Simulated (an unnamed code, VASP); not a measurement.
# HfSeS: VASP beside the unnamed code

Aim: how closely do two programs agree when they are given the same cell, functional and k mesh? Of the first pair: The structure shown is the start of the unnamed-code relaxation below; VASP solves that cell, so the two are compared at the walk's first step.

Program: the unnamed code. Level of theory: plane waves, with VASP 6.6.1 beside it; PBEsol with D3(BJ). Results are calculated unless marked as measured.

### 1. The structure

The cell holds 3 atoms: 1 Hf, 1 S and 1 Se. Its edges and angles: a = 3.705 Å, b = 3.705 Å, c = 33.200 Å, α = 90.0°, β = 90.0°, γ = 120.0°. Vacuum lies along c.

### 2. The unnamed code: relaxation, PBEsol with D3(BJ)

The unnamed code runs on its PAW soft_1 files.

The two programs are compared at the cell with which this relaxation starts, whose forces are those of its first step.

File input.yaml:

```yaml
crystal:
  lattice:
    - [3.705, 0.0, 0.0]
    - [-1.8525, 3.208624121, 0.0]
    - [0.0, 0.0, 33.2]
  atoms:
    - { symbol: Hf, position: [0.0, 0.0, 0.5] }
    - { symbol: S, position: [0.3333333333, 0.6666666667, 0.5451807229] }
    - { symbol: Se, position: [0.6666666667, 0.3333333333, 0.4548192771] }
  periodic: [true, true, false]
kpoints:
  mp_grid: { grid: [6, 6, 1] }
hamiltonian:
  xc: pbesol
  dispersion: d3bj
  pseudopotentials: { kind: paw, paw: { folder: soft_1 }, xc_functional: pbe }
scf:
  occupations: { method: fermi_dirac, width: 0.02 }
relax:
  f_tol: 0.01
  max_steps: 100
  cell: {}
output:
  write_density: true
  write_potential: true
  elf: true
  volumetric_format: npy
```

Launch:

```console
$ dft run input.yaml --threads 4 --pin off --max-ram 17510MiB --backend cpu --events-out ev --progress --plain --runs-dir out
```

Numbers of over 12 decimals in the logs are rounded to 6 here.

The log of the run:

```text
Engine: dft, aarch64-unknown-linux-gnu
Pseudopotentials: kind: paw
Pseudopotential: Hf, paw, valence charge 26, recommended cutoff 420 eV (normal), soft_1/Hf.paw
Pseudopotential: S, paw, valence charge 6, recommended cutoff 420 eV (normal), soft_1/S.paw
Pseudopotential: Se, paw, valence charge 16, recommended cutoff 420 eV (normal), soft_1/Se.paw
Functional definition: PBEsol
  exchange = pbesol_x
  correlation = pbesol_c
Crystal: 3 atoms, lattice volume = 394.680 Å³
Basis set: ecut = 420 eV, 7743 PW (Γ), exchange–correlation on 50×50×450 points (8 copies of the dense FFT grid, shifted against one another)
Bands: 29, of which v1, the nominal top of the filled ones, is band 24 counted from 1 (23 counted from 0)
Symmetry: 6 space group operations
Space group: P3m1 (ITA 156), of the structure as read, at distance tolerance 7.3e-5 Å
k-points: 7 of 36 (time reversal used)
Non-local potential: Hf, projectors of the file, l = 0: 3, l = 1: 2, l = 2: 2, l = 3: 3
Non-local potential: S, projectors of the file, l = 0: 2, l = 1: 2, l = 2: 1
Non-local potential: Se, projectors of the file, l = 0: 2, l = 1: 2, l = 2: 3, l = 3: 1
PAW form: soft (Blöchl's): semilocal exchange-correlation on the pseudo side does not see the compensation charge
PAW frozen core: Hf, regenerated for the run's functional, and the local potential with it (the file was generated under x = pbe(κ = 0.804, μ = 0.219515), c = pbe(β = 0.066725))
PAW frozen core: S, regenerated for the run's functional, and the local potential with it (the file was generated under x = pbe(κ = 0.804, μ = 0.219515), c = pbe(β = 0.066725))
PAW frozen core: Se, regenerated for the run's functional, and the local potential with it (the file was generated under x = pbe(κ = 0.804, μ = 0.219515), c = pbe(β = 0.066725))
PAW one-centre angular grid: Hf, 590 points (default); XC on 64 Gauss nodes
PAW one-centre angular grid: S, 110 points (default); XC on 64 Gauss nodes
PAW one-centre angular grid: Se, 590 points (default); XC on 64 Gauss nodes
Initial density: superposition of atomic densities (neutral atoms: chi_scale 0, normalization atom)
Initial wavefunctions: pseudopotential atomic-orbital guess
Functional: x = pbesol(κ = 0.804, μ = 0.123457), c = pbesol(β = 0.046)
SCF iter   1: F=—  HF=-21913.416817 eV  |F-HF|=—  |Δ(HF+E_count)|=         —  Δρ=1.94e-2  dr2=2.52e0  ethr=3.10e-3  ⟨swp⟩=14.4  Hψ=1357  notcnv=0
preconditioner: auto → Resta (q_TF=auto, 1.920 Å⁻¹)  ε∞=1.8  [insulator: Δε(μ)=1.713 eV  Ē_g=11.781 eV  σ=0.020 eV  W_gap=1.00  n_scr=20 (ndim 8)  ℏωp=10.2 eV  f_vac=0.795  D(μ)=0.00/eV (n_scr^D=0)  ε∞_Penn≈1.8  vacuum switching on, ρ_ref=1.0e-2 e/Å³]
SCF iter   2: F=—  HF=-21912.833582 eV  |F-HF|=—  |Δ(HF+E_count)|=   5.83e-1  Δρ=9.38e-3  dr2=1.03e0  ethr=3.10e-3  ⟨swp⟩=4.9  Hψ=499  notcnv=0  defer=7
SCF iter   3: F=—  HF=-21912.769884 eV  |F-HF|=—  |Δ(HF+E_count)|=   6.37e-2  Δρ=5.96e-3  dr2=7.04e-1  ethr=2.15e-3  ⟨swp⟩=5.4  Hψ=459  notcnv=0  defer=7
SCF iter   4: F=—  HF=-21912.699140 eV  |F-HF|=—  |Δ(HF+E_count)|=   7.07e-2  Δρ=3.41e-3  dr2=7.22e-2  ethr=1.47e-3  ⟨swp⟩=3.7  Hψ=314  notcnv=0  defer=6
SCF iter   5: F=—  HF=-21912.683998 eV  |F-HF|=—  |Δ(HF+E_count)|=   1.51e-2  Δρ=1.46e-3  dr2=7.19e-3  ethr=1.50e-4  ⟨swp⟩=3.7  Hψ=409  notcnv=0  defer=6
SCF iter   6: F=—  HF=-21912.685372 eV  |F-HF|=—  |Δ(HF+E_count)|=   1.37e-3  Δρ=6.12e-4  dr2=1.03e-3  ethr=1.50e-5  ⟨swp⟩=3.0  Hψ=433  notcnv=0  defer=6
SCF iter   7: F=—  HF=-21912.685020 eV  |F-HF|=—  |Δ(HF+E_count)|=   3.52e-4  Δρ=2.63e-4  dr2=2.36e-4  ethr=2.14e-6  ⟨swp⟩=3.0  Hψ=392  notcnv=0  defer=6
SCF iter   8: F=—  HF=-21912.685015 eV  |F-HF|=—  |Δ(HF+E_count)|=   4.85e-6  Δρ=8.35e-5  dr2=3.70e-5  ethr=4.92e-7  ⟨swp⟩=3.0  Hψ=401  notcnv=0  defer=6
SCF iter   9: F=—  HF=-21912.684971 eV  |F-HF|=—  |Δ(HF+E_count)|=   4.48e-5  Δρ=2.90e-5  dr2=3.94e-6  ethr=7.70e-8  ⟨swp⟩=3.1  Hψ=404  notcnv=0  defer=6
SCF iter  10: F=—  HF=-21912.684970 eV  |F-HF|=—  |Δ(HF+E_count)|=   1.11e-7  Δρ=4.42e-6  dr2=1.35e-7  ethr=8.21e-9  ⟨swp⟩=2.9  Hψ=392  notcnv=0  defer=6
SCF iter  11: F=-21912.684970 eV  HF=-21912.684970 eV  |F-HF|=9.99e-9  |Δ(HF+E_count)|=   7.00e-9  Δρ=1.21e-6  dr2=1.40e-8  ethr=2.08e-10  ⟨swp⟩=14.7  Hψ=1971  notcnv=0
SCF 1 converged in 11 iterations: F = -21912.684970 eV  dr2 = 1.40e-8
  greatest PAW one-centre occupation: 1.000 electrons in one spin orbital (limit 2), on the Se atom at site 2 (counted from 0), in its partial waves of l = 2
relax step   1: F+E_penalty+E_count = -21912.68497042 eV  Δ(F+E_penalty+E_count) = +0.000e0 eV  max|allowed force component| = 1.821e0 eV/Å  Δτ_max = 0.0000 Å  P = -2.090 N/m  Ω = 394.680 Å³  fix = [c, alpha, beta]  reactions: c -0.000 N/m  (11 SCF iters, dr2 threshold 1.00e-7 eV, accepted)
[...]
relax step   5: F+E_penalty+E_count = -21912.82373491 eV  Δ(F+E_penalty+E_count) = -9.224e-5 eV  max|allowed force component| = 1.033e-3 eV/Å  Δτ_max = 0.0008 Å  P = +0.001 N/m  Ω = 378.948 Å³  energy of the carried Pulay correction = +6.017e-4 eV  fix = [c, alpha, beta]  reactions: c +0.000 N/m  (6 SCF iters, dr2 threshold 1.82e-8 eV, accepted)
[...]
relax step   6: F+E_penalty+E_count = -21912.82318653 eV  Δ(F+E_penalty+E_count) = +5.484e-4 eV  max|allowed force component| = 6.029e-4 eV/Å  Δτ_max = 0.0000 Å  P = -0.002 N/m  Ω = 378.948 Å³  fix = [c, alpha, beta]  reactions: c -0.000 N/m  stress off target by 1.89e-3 N/m on what of the cell is left free  SCF on the basis re-selected at this cell (its energy is not comparable with the rows above)  (10 SCF iters)
basis re-selected at this cell: Δ(F+E_penalty+E_count) = +5.484e-4 eV, ΔP = -0.003 N/m vs the last step (what re-selecting the basis moved, of the pressure what is left beyond the Pulay correction that the steps carried, after the strain that the cell walked since its last selection, with what the two solves' SCF thresholds leave and, on support functions, any second-order correction that the steps lacked; it is no m [...]
WARN: The input density's exchange-correlation potential varies sharply where the density is thin. Do not read a vacuum level from v_tot or v_xc, or from such a field of the output density. On a cell that repeats whose density bears no net charge and no dipole along the vacuum's axis use v_es (v_loc + v_h of the components); under efield.dipole_correction with no amplitude use v_es + v_field, which holds any external [...]
SCF converged after 10 iterations
Free energy (F): -21912.823187 eV
Harris-Foulkes:  -21912.823187 eV  (|F-HF|=2.18e-11)
Internal energy: -21912.823186 eV  (E = F + TS)
E sigma→0 (E₀):  -21912.823186 eV
Entropy (-TS):   -0.000000 eV (-0.000 meV/atom)
Fermi energy:    -5.361155 eV
--- Per-component energies (eV) ---
  E_band       = -1303.603497
  E_kinetic    = 623.295362
  E_local      = -138269.196589  (includes V_loc(G=0)·N_el)
  E_nonlocal   = -250.731800
  E_hartree    = 68640.695070
  E_xc         = -436.935007
  E_vxc        = -427.152153  (∫ρ·V_xc dr)
  E_paw        = -10255.228417  (= ΣΔE_a)
  E_vpaw       = -261.208221  (= ΣTr[D̂ρ^β])
  E_aug_tail   = -0.000283  (compensation charges beyond the density's cutoff)
  E_ewald      = 58033.575251
  E_disp       = -0.618232  (pairwise vdW)
  E_core_change = 2.321457  (= ΣΔE_core)
  E_smearing   = -0.000000  (= −TS)
  E_closure    = 0.000000  (closes the sum)
  Σ components = -21912.823187   (vs F -21912.823187, Δ=0.00e0)
--- Forces (eV/Å), atoms counted from 1 ---
  atom   1  Hf     0.00000000    -0.00000000    -0.00051083
  atom   2  S      0.00000000    -0.00000000    -0.00009207
  atom   3  Se     0.00000000     0.00000000     0.00060298
  max |Σ_I F_I| component: 8.19e-8 eV/Å
--- 2D stress c σ (N/m, compression-positive) ---
       -0.001893      -0.000000      -0.000000
        0.000000      -0.001893       0.000000
       -0.000000       0.000000      -0.000000
  P = ½ c Tr σ = -0.0019 N/m
--- Band table (eV; the first three rows and the last of 7) ---
  k-point 0: bands = [... 20 lower, -8.6107, -7.0451, -5.6311, -5.6311, -4.1424, -4.1424, -3.5700, -1.0758, ... 1 higher]
  k-point 1: bands = [... 20 lower, -8.4910, -7.4374, -6.5806, -6.3186, -4.3220, -3.2973, -2.9748, -1.3601, ... 1 higher]
  k-point 2: bands = [... 20 lower, -8.7086, -8.4339, -7.0148, -6.7840, -4.8975, -2.4449, -2.3082, -0.4888, ... 1 higher]
  k-point 6: bands = [... 20 lower, -9.4319, -8.0930, -7.9713, -7.8753, -3.3472, -2.7699, -2.5437, -0.3542, ... 1 higher]
  the weakly bound empty levels are not read free of the cell's end (no_gap_told)
--- Relaxed structure (5 steps of the walk, 5 accepted, 1 SCFs on fresh bases) ---
  F+E_penalty+E_count = -21912.82318653 eV   max|allowed force component| = 6.029e-4 eV/Å   (the final SCF, on the basis selected at the relaxed cell)
  cell:  # Å, volume = 378.9482 Å³
    - [3.630409, 0, 0]
    - [-1.815204, 3.144026, 0]
    - [0, 0, 33.2]
  atoms:
    - { symbol: Hf, position: [2.6113801405988798e-18, 0, 0.502273] }
    - { symbol: S, position: [0.333333, 0.666667, 0.544407] }
    - { symbol: Se, position: [0.666667, 0.333333, 0.453320] }
```

Elapsed: 16 s, on 4 threads of Arm Neoverse V1, shared host; peak memory 0.69 GiB.

Reading the cycles: dr2 is the Hartree energy of the density residual (eV), the measure of convergence; HF is the Harris–Foulkes estimate of the energy, which meets the free energy F at convergence.

### 3. VASP: single point, PBEsol with D3(BJ), start cell, pair 1

The same cell, functional, mesh and smearing now go to VASP, with its own data sets.

Lines of VASP's logs that name or quote its potential files are left out.

File INCAR:

```
SYSTEM = HfSeS
PREC = Accurate
ENCUT = 400
EDIFF = 1E-06
NELM = 120
ISMEAR = -1
SIGMA = 0.02
LREAL = .FALSE.
ALGO = Normal
GGA = PS
IVDW = 12
NBANDS = 17
LASPH = .TRUE.
LORBIT = 11
LWAVE = .FALSE.
LCHARG = .FALSE.
ISIF = 2
LDIPOL = .TRUE.
IDIPOL = 3
DIPOL = 0.5 0.5 0.5
LVHAR = .TRUE.
GGA_COMPAT = .FALSE.
EFERMI = MIDGAP
NELMDL = -8
KPAR = 2
```

File POSCAR:

```
HfSeS
1.0
    3.7050000000      0.0000000000      0.0000000000
   -1.8525000000      3.2086240000      0.0000000000
    0.0000000000      0.0000000000     33.2000000000
Hf S Se
1 1 1
Direct
    0.0000000000      0.0000000000      0.5000000000
    0.3333333853      0.6666667706      0.5451807229
    0.6666666147      0.3333332294      0.4548192771
```

File KPOINTS:

```
Automatic mesh
0
Gamma
6 6 1
0 0 0
```

Potentials, in the order of the species: Hf_pv, S and Se (PBE family, release 64).

Launch:

```console
$ mpirun -np 2 vasp_std
```

The log of the run:

```text
[banner, memory and clock lines left out]
running    2 mpi-ranks, on    1 nodes
 distrk:  each k-point on    1 cores,    2 groups
 distr:  one band on    1 cores,    1 groups

 POSCAR found type information on POSCAR HfS Se
 POSCAR found :  3 types and       3 ions
|                                                                             |
|               ----> ADVICE to this user running VASP <----                  |
|                                                                             |
|     You enforced a specific xc type in the INCAR file but a different       |
|     [... a line on the potential file left out ...]
|     I HOPE YOU KNOW WHAT YOU ARE DOING!                                     |
|                                                                             |

 LDA part: xc-table for (Slater+PW92), standard interpolation
 POSCAR, INCAR and KPOINTS ok, starting setup
 FFT: planning ... GRIDC
 FFT: planning ... GRID_SOFT
 FFT: planning ... GRID
 WAVECAR not read
 entering main loop
       N       E                     dE             d eps       ncg     rms          rms(c)
DAV:   1     0.983609060174E+02    0.98361E+02   -0.81145E+03   310   0.729E+02
DAV:   2    -0.109306890517E+02   -0.10929E+03   -0.10598E+03   318   0.150E+02
DAV:   3    -0.243552137113E+02   -0.13425E+02   -0.13383E+02   320   0.541E+01
DAV:   4    -0.245519873947E+02   -0.19677E+00   -0.19643E+00   348   0.843E+00
DAV:   5    -0.245564064879E+02   -0.44191E-02   -0.44163E-02   324   0.121E+00
DAV:   6    -0.245565890883E+02   -0.18260E-03   -0.18250E-03   347   0.245E-01
DAV:   7    -0.245565986185E+02   -0.95302E-05   -0.95257E-05   340   0.528E-02
DAV:   8    -0.245565990227E+02   -0.40419E-06   -0.40409E-06   324   0.985E-03    0.477E+01
DAV:   9    -0.230699676987E+02    0.14866E+01   -0.40506E+00   279   0.982E+00    0.354E+01
DAV:  10    -0.230646314523E+02    0.53362E-02   -0.22016E+00   337   0.833E+00    0.989E+00
DAV:  11    -0.229459023651E+02    0.11873E+00   -0.50325E-01   304   0.399E+00    0.267E+00
DAV:  12    -0.229455680012E+02    0.33436E-03   -0.38643E-02   332   0.116E+00    0.394E-01
DAV:  13    -0.229453007786E+02    0.26722E-03   -0.33864E-03   323   0.307E-01    0.275E-01
DAV:  14    -0.229450199303E+02    0.28085E-03   -0.55579E-04   348   0.123E-01    0.137E-01
[...]
DAV:  20    -0.229457651850E+02   -0.77184E-04   -0.20321E-06   289   0.564E-03    0.546E-03
DAV:  21    -0.229457830154E+02   -0.17830E-04   -0.22944E-07   291   0.178E-03    0.390E-03
DAV:  22    -0.229458180771E+02   -0.35062E-04   -0.10119E-06   245   0.267E-03    0.250E-03
DAV:  23    -0.229458271845E+02   -0.91074E-05   -0.16436E-07   247   0.123E-03    0.721E-04
DAV:  24    -0.229458339319E+02   -0.67473E-05   -0.18126E-07   254   0.107E-03    0.819E-04
DAV:  25    -0.229458350369E+02   -0.11051E-05   -0.12777E-08   264   0.346E-04    0.719E-04
DAV:  26    -0.229458360873E+02   -0.10504E-05   -0.19293E-08   244   0.350E-04    0.437E-05
DAV:  27    -0.229458364231E+02   -0.33582E-06   -0.60741E-09   240   0.204E-04
   1 F= -.23539977E+02 E0= -.23539977E+02  d E =-.279813E-10
```

Hardware: 2 MPI ranks of Intel Xeon Platinum 8559C (Emerald Rapids), shared host.

[end of part 1 of 2]

[Lines on the potential files, build, host, timing and source positions are cut from VASP's logs without a mark.]

[Logs are printed without paths, hosts, clocks, repeated set-up lines and the standing remarks that a program may print on its own settings, such as how far it seeks lower states.]

[Hosts, paths, dates, database ids (printed as entryN), source tags and the programs' standing remarks are cut or masked in the printed files.]

[VASP runs that did not converge can be left out without a line of their own.]
